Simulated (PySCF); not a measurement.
Gas-phase reaction: 3 SiH₂Cl ⇌ c-Si₃H₆ + 3 Cl

Method: PySCF energies plus ideal-gas RRHO corrections (1 bar). † marks an energy on the PBE0/def2-TZVP geometry and frequencies; other levels use their own. MP2 and CCSD(T) freeze the core. 6-31G* has spherical d functions here. Open shells (unrestricted): SiH₂Cl (multiplicity 2), Cl (multiplicity 2); the rest are closed-shell singlets. Spin-orbit splitting is ignored; it lowers the true energy and changes the entropy of Cl. B3LYP is the form with VWN-RPA correlation. SiH₂Cl, c-Si₃H₆: computed as isolated molecules; such fragments, hydroxides, amides, oligomers or adducts are transient or little studied in the gas. MP2 isn't extrapolated to the basis-set limit. CCSD(T) isn't extrapolated to the basis-set limit.

```csv
level,"ΔH°(298 K), kJ"
B3LYP/6-31G*,507
CCSD(T)/def2-TZVPP†,518
HF/def2-TZVP†,[?]
MP2/def2-SVP†,[?]
PBE/def2-SVP,542
PBE/def2-TZVP†,[?]
PBE0/def2-SVP†,521
r2SCAN/def2-TZVP†,581
ωB97M-V/def2-TZVP†,555
ωB97X-V/def2-TZVP†,[?]
```

Some entries are withheld; supply them.


- HF/def2-TZVP†, ΔH°(298 K), kJ: 482
- MP2/def2-SVP†, ΔH°(298 K), kJ: 506
- PBE/def2-TZVP†, ΔH°(298 K), kJ: 566
- ωB97X-V/def2-TZVP†, ΔH°(298 K), kJ: 536
